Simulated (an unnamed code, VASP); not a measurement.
# Cross-check of Ta2MoS2NO2 (2H-MoS2 under Ta2NO2 MXene, AB) between VASP and the unnamed code

One calculation is typed for both programs; each brings its own data sets. How far apart do they land? Of the first pair: The structure shown is the start of the unnamed-code relaxation below; VASP solves that cell, so the two are compared at the walk's first step.

Method: plane waves, with VASP 6.6.1 beside it; PBE with D3(BJ), in the unnamed code.

### 1. Set-up

The cell holds 8 atoms: 2 S, 1 Mo, 2 O, 2 Ta and 1 N. Cell: a = 3.167 Å, b = 3.167 Å, c = 53.234 Å, α = 90.0°, β = 90.0°, γ = 120.0°. Vacuum lies along c.

### 2. The unnamed code: relaxation, PBE with D3(BJ)

The unnamed code runs on its default PAW (the set named soft_2) files.

The two programs are compared at the cell with which this relaxation starts, whose forces are those of its first step.

File input.yaml:

```yaml
crystal:
  lattice:
    - [3.16729, 0.0, 0.0]
    - [-1.583645, 2.7429536012, 0.0]
    - [0.0, 0.0, 53.2342865136]
  atoms:
    - { symbol: S, position: [0.3333333333, 0.6666666667, 0.3954218489] }
    - { symbol: Mo, position: [0.0, 0.0, 0.4260656121] }
    - { symbol: S, position: [0.3333333333, 0.6666666667, 0.4567093753] }
    - { symbol: O, position: [0.6666666667, 0.3333333333, 0.5121247888] }
    - { symbol: Ta, position: [0.0, 0.0, 0.534969674], spin: 1.0 }
    - { symbol: "N", position: [0.3333333333, 0.6666666667, 0.5583514699] }
    - { symbol: Ta, position: [0.6666666667, 0.3333333333, 0.5817332659], spin: 1.0 }
    - { symbol: O, position: [0.0, 0.0, 0.6045781511] }
  periodic: [true, true, false]
magnetization:
  spin_polarized: true
kpoints:
  mp_grid: { grid: [12, 12, 1] }
hamiltonian:
  xc: pbe
  dispersion: d3bj
scf:
  occupations: { method: fermi_dirac, width: 0.05 }
  convergence: { dr2_threshold: 1.0e-09 }
relax:
  f_tol: 0.004
  max_steps: 90
  cell: {}
output:
  write_potential: true
  write_density: true
  volumetric_format: npy
```

On the command line:

```sh
dft run input.yaml --threads 4 --pin off --max-ram 12288MiB --backend cpu --events-out ev --progress --plain --runs-dir out
```

Numbers of over 12 decimals in the logs are rounded to 6 here.

What it wrote:

```text
Warning: relax.cell: scf.convergence.dr2_threshold = 1e-9 eV is looser than the 1.79107926134e-10 eV advised for a relaxation that steers and ends on the stress (1e-10 eV for each atom of the cell: 8, times the square of relax.cell.stress_2d_tol = 0.05 N/m over 21.1 Å (the atoms' height at the walk's start and 5 Å past either face), 2.366e-2 GPa, over a crystal's default 0.05). What an SCF threshold leaves in a stress goes as its square root, and in the free energy as the threshold itself, and one threshold admits the most on a small cell: [figures from the program's tests cut] Set scf.convergence.dr2_threshold to 1.79107926134e-10 eV or tighter. [rest of the remark cut]
Engine: dft, x86_64-unknown-linux-gnu
Pseudopotentials: kind: paw
Pseudopotential: S, paw, valence charge 6, recommended cutoff 420 eV (normal), S.paw
Pseudopotential: Mo, paw, valence charge 14, recommended cutoff 420 eV (normal), Mo.paw
Pseudopotential: O, paw, valence charge 6, recommended cutoff 420 eV (normal), O.paw
Pseudopotential: Ta, paw, valence charge 13, recommended cutoff 420 eV (normal), Ta.paw
Pseudopotential: N, paw, valence charge 5, recommended cutoff 420 eV (normal), N.paw
Functional definition: PBE
  parameter kappa = 0.804
  parameter beta = 0.066725
  exchange = pbe_x(kappa = kappa, mu = beta*pi^2/3)
  correlation = pbe_c(beta = beta)
Crystal: 8 atoms, lattice volume = 462.485 Å³
Basis set: ecut = 420 eV, 8949 PW (Γ), exchange–correlation on 48×48×720 points (8 copies of the dense FFT grid, shifted against one another)
Bands: 44, of which v1, the nominal top of the filled ones, is band 35 counted from 1 (34 counted from 0)
Symmetry: 6 space group operations
Space group: P3m1 (ITA 156), of the structure as read, at distance tolerance 7.7e-5 Å
Magnetic group: BNS 156.49 (UNI 1279), of the structure as read, at distance tolerance 7.7e-5 Å
k-points: 19 of 144 (time reversal used)
Non-local potential: S, projectors of the file, l = 0: 2, l = 1: 2, l = 2: 2
Non-local potential: Mo, projectors of the file, l = 0: 3, l = 1: 2, l = 2: 2, l = 3: 1
Non-local potential: O, projectors of the file, l = 0: 2, l = 1: 2, l = 2: 1
Non-local potential: Ta, projectors of the file, l = 0: 3, l = 1: 2, l = 2: 2, l = 3: 1
Non-local potential: N, projectors of the file, l = 0: 2, l = 1: 2, l = 2: 1
PAW form: soft (Blöchl's): semilocal exchange-correlation on the pseudo side does not see the compensation charge
PAW one-centre angular grid: S, 110 points (default); XC on 64 Gauss nodes
PAW one-centre angular grid: Mo, 590 points (default); XC on 64 Gauss nodes
PAW one-centre angular grid: O, 110 points (default); XC on 64 Gauss nodes
PAW one-centre angular grid: Ta, 590 points (default); XC on 64 Gauss nodes
PAW one-centre angular grid: N, 110 points (default); XC on 64 Gauss nodes
Starting moments: Σ|m| = 2 μB on 2 of 8 sites
Initial wavefunctions: pseudopotential atomic-orbital guess
Functional: x = pbe(κ = 0.804, μ = 0.219515), c = pbe(β = 0.066725)
SCF iter   1: F=—  HF=-28157.794187 eV  |F-HF|=—  |Δ(HF+E_count)|=         —  Δρ=3.44e-2 (↑3.44e-2 ↓3.26e-2)  dr2=2.83e1  dr2_m=1.68e-1  M=0.532 μB ∫|m|=0.674 μB  β_m=0.30  ethr=3.10e-3  ⟨swp⟩=15.6  Hψ=11892  notcnv=0
Mixer restart at iter 1: flushing history
preconditioner: auto → LDOS  [metal: Δε(μ)=0.058 eV  Ē_g=10.426 eV  σ=0.050 eV  W_gap=0.27  n_scr=32 (ndim 8)  ℏωp=11.6 eV  f_vac=0.726  D(μ)=1.87/eV (n_scr^D=14)]
spin=Collinear: LDOS preconditioning applied to the charge; magnetization (m = ρ↑ − ρ↓) channel mixes plain (no charge-response kernel on spin).
SCF iter   2: F=—  HF=-28152.552196 eV  |F-HF|=—  |Δ(HF+E_count)|=    5.24e0  Δρ=1.45e-2 (↑1.45e-2 ↓1.24e-2)  dr2=3.71e0  dr2_m=9.61e-2  M=0.411 μB ∫|m|=0.587 μB  β_m=0.38  ethr=3.10e-3  ⟨swp⟩=5.8  Hψ=5013  notcnv=0  defer=92
SCF iter   3: F=—  HF=-28151.898626 eV  |F-HF|=—  |Δ(HF+E_count)|=   6.54e-1  Δρ=6.59e-3 (↑6.59e-3 ↓5.85e-3)  dr2=3.29e-1  dr2_m=3.58e-2  M=0.273 μB ∫|m|=0.425 μB  β_m=0.57  ethr=3.10e-3  ⟨swp⟩=4.4  Hψ=4027  notcnv=0  defer=89
SCF iter   4: F=—  HF=-28152.151923 eV  |F-HF|=—  |Δ(HF+E_count)|=   2.53e-1  Δρ=4.69e-3 (↑4.69e-3 ↓4.38e-3)  dr2=1.44e0  dr2_m=7.46e-3  M=0.152 μB ∫|m|=0.231 μB  β_m=0.40  ethr=4.77e-4  ⟨swp⟩=5.6  Hψ=4498  notcnv=0  defer=90  recentre
[...]
SCF iter   4: F=-28152.672595 eV  HF=-28152.672595 eV  |F-HF|=6.69e-10  |Δ(HF+E_count)|=  1.49e-10  Δρ=2.39e-7 (↑2.39e-7 ↓2.33e-7)  dr2=4.17e-10  dr2_m=1.14e-12  M=0.000 μB ∫|m|=0.000 μB  ethr=1.45e-12  ⟨swp⟩=16.2  Hψ=15846  notcnv=0
the starting moments were not kept: the SCF closed with an absolute magnetisation of 2.1e-6 μB, where they sum to 2 μB in size (2 sites). That is at most 0.1 of that sum. Measured as dr2_m measures the in/out step, that magnetisation stands 4.1e-13 eV from none, at or under the dr2_threshold of 1.0e-9 eV: it is no larger than a step whose dr2_m would equal this threshold.
SCF 11 converged in 4 iterations: F = -28152.672595 eV  dr2 = 4.17e-10
relax step  11: F+E_penalty+E_count = -28152.67259518 eV  Δ(F+E_penalty+E_count) = +9.700e-5 eV  max|allowed force component| = 2.120e-3 eV/Å  Δτ_max = 0.0000 Å  P = -0.024 N/m  Ω = 451.742 Å³  fix = [c, alpha, beta]  reactions: c -0.000 N/m  stress off target by 2.36e-2 N/m on what of the cell is left free  SCF on the basis re-selected at this cell (its energy is not comparable with the rows above)  (4 SCF iters)
basis re-selected at this cell: Δ(F+E_penalty+E_count) = +9.700e-5 eV, ΔP = -0.001 N/m vs the last step (what re-selecting the basis moved, of the pressure what is left beyond the Pulay correction that the steps carried, after the strain that the cell walked since its last selection, with what the two solves' SCF thresholds leave and, on support functions, any second-order correction that the steps lacked; it is no m [...]
WARN: The output density's exchange-correlation potential varies sharply where the density is thin. Do not read a vacuum level from v_tot or v_xc, or from such a field of the output density. On a cell that repeats whose density bears no net charge and no dipole along the vacuum's axis use v_es (v_loc + v_h of the components); under efield.dipole_correction with no amplitude use v_es + v_field, which holds any externa [...]
SCF converged after 4 iterations
Magnetization: 0.0000 μB (34.5000 up, 34.5000 down)
Absolute magnetization: 0.0000 μB (∫|ρ↑−ρ↓|, with the PAW one-centre terms)
Spin contamination: 0.0000 ħ² per cell (⟨S²⟩ above its minimum at these occupations)
Per-site moments (μB) at R_I (Å): [(2.233972504947299e-9, 0.989090), (4.350924371011861e-9, 0.987651), (-4.549461769427836e-9, 0.987651), (-5.7075952398407623e-8, 0.867547), (2.993784754946714e-7, 0.867547), (-3.767711474171421e-8, 0.891891), (3.8425596386898687e-7, 0.868893), (-1.6728768722209517e-7, 0.868893)]
Free energy (F): -28152.672595 eV
Harris-Foulkes:  -28152.672595 eV  (|F-HF|=6.69e-10)
Internal energy: -28152.656330 eV  (E = F + TS)
E sigma→0 (E₀):  -28152.664463 eV
Entropy (-TS):   -0.016265 eV (-2.033 meV/atom)
Fermi energy:    -5.274626 eV
--- Per-component energies (eV) ---
  E_band       = -1741.428104
  E_kinetic    = 1874.443087
  E_local      = -476002.848404  (includes V_loc(G=0)·N_el)
  E_nonlocal   = 369.263330
  E_hartree    = 236784.326584
  E_xc         = -1025.179387
  E_vxc        = -1080.638731  (∫ρ·V_xc dr)
  E_paw        = -21638.517332  (= ΣΔE_a)
  E_vpaw       = -470.301128  (= ΣTr[D̂ρ^β])
  E_aug_tail   = 0.005381  (compensation charges beyond the density's cutoff)
  E_ewald      = 231488.326776
  E_disp       = -2.476364  (pairwise vdW)
  E_smearing   = -0.016265  (= −TS)
  E_closure    = 0.000000  (closes the sum)
  Σ components = -28152.672595   (vs F -28152.672595, Δ=0.00e0)
--- Forces (eV/Å), atoms counted from 1 ---
  atom   1  S      0.00000000    -0.00000000     0.00192540
  atom   2  Mo    -0.00000000    -0.00000000     0.00018948
  atom   3  S      0.00000000    -0.00000000    -0.00212001
  atom   4  O      0.00000000     0.00000000     0.00030571
  atom   5  Ta     0.00000000     0.00000000     0.00180594
  atom   6  N     -0.00000000     0.00000000    -0.00061434
  atom   7  Ta     0.00000000    -0.00000000    -0.00122920
  atom   8  O      0.00000000    -0.00000000    -0.00026048
  max |Σ_I F_I| component: 2.51e-6 eV/Å
--- 2D stress c σ (N/m, compression-positive) ---
       -0.023569      -0.000000      -0.000000
       -0.000000      -0.023569      -0.000000
       -0.000000      -0.000000      -0.000000
  P = ½ c Tr σ = -0.0236 N/m
--- Band table (eV; the first three rows and the last of 38) ---
  k-point 0 ↑: bands = [... 31 lower, -7.2459, -6.5637, -6.5637, -5.9581, -5.6636, -3.8894, -3.8894, -3.3499, ... 5 higher]
  k-point 1 ↑: bands = [... 31 lower, -6.9699, -6.5400, -6.2691, -6.0015, -5.6230, -3.8024, -3.7822, -3.3006, ... 5 higher]
  k-point 2 ↑: bands = [... 31 lower, -6.9778, -6.7830, -6.2146, -5.6661, -5.2722, -3.6270, -3.5200, -3.4851, ... 5 higher]
  k-point 18 ↓: bands = [... 31 lower, -8.1111, -5.8347, -5.2357, -5.2330, -5.2272, -3.9717, -2.8776, -2.7980, ... 5 higher]
  the weakly bound empty levels are not read free of the cell's end (no_gap_told)
--- Relaxed structure (9 steps of the walk, 9 accepted, 2 SCFs on fresh bases) ---
  F+E_penalty+E_count = -28152.67259518 eV   max|allowed force component| = 2.120e-3 eV/Å   (the final SCF, on the basis selected at the relaxed cell)
  cell:  # Å, volume = 451.7417 Å³
    - [3.130286, 0, 0]
    - [-1.565143, 2.710908, 0]
    - [0, 0, 53.2342865136]
  atoms:
    - { symbol: S, position: [0.333333, 0.666667, 0.401870] }
    - { symbol: Mo, position: [-1.1778361974820416e-17, -3.238150488543892e-17, 0.431472] }
    - { symbol: S, position: [0.333333, 0.666667, 0.460973] }
    - { symbol: O, position: [0.666667, 0.333333, 0.512587] }
    - { symbol: Ta, position: [-2.1211859757856395e-17, -3.238150488543815e-17, 0.532793] }
    - { symbol: N, position: [0.333333, 0.666667, 0.555114] }
    - { symbol: Ta, position: [0.666667, 0.333333, 0.577410] }
    - { symbol: O, position: [-2.7016752502458333e-17, -3.238150488543815e-17, 0.597735] }
```

It took 7.4 min on 4 threads of Intel Xeon Platinum 8259CL at 2.50GHz (Skylake/Cascade Lake), shared host; peak memory 1.3 GiB.

Reading the cycles: dr2 is the Hartree energy of the density residual (eV), the measure of convergence; HF is the Harris–Foulkes estimate of the energy, which meets the free energy F at convergence.

(Continued in part 2 of 2.)

[Lines on the potential files, build, host, timing and source positions are cut from VASP's logs without a mark.]

[Logs are printed without paths, hosts, clocks, repeated set-up lines and the standing remarks that a program may print on its own settings, such as how far it seeks lower states.]

[Hosts, paths, dates, database ids (printed as entryN), source tags and the programs' standing remarks are cut or masked in the printed files.]

[VASP runs that did not converge can be left out without a line of their own.]
